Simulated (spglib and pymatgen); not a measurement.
Film: LiCr4GaS8, F-43m (No. 216), a = b = c = 10.0892 Å, α = β = γ = 90.00°.

Substrate: SrTiO3, Pm-3m (No. 221), a = b = c = 3.9127 Å, α = β = γ = 90.00°; face (111).

Q: How well do low-index faces of LiCr4GaS8 match SrTiO3 (111)? Give a small common cell within about 3 % in length and 1 % in angle.

A: Several could match; the one computed here: lattice matching after Zur and McGill, cells up to 250 Å², about 3 % in length and 1 % in angle, strain as put on the film; geometry alone, chemistry at the interface ignored.

```tsv
film face	film meshes	substrate meshes	area (Å²)	side 1 (Å)	side 2 (Å)	angle (°)	strain 1 (%)	strain 2 (%)
(001)	none	–	–	–	–	–	–	–
(110)	none	–	–	–	–	–	–	–
(111)	4	7	185.6	14.64	14.64	60.0	+2.6	+2.6
(211)	none	–	–	–	–	–	–	–
```

SrTiO3: Structure: Materials Project mp-5229, relaxed with DFT.

Structure: Materials Project mp-1211167, relaxed with DFT. Worked out with spglib and pymatgen to 0.01 Å.
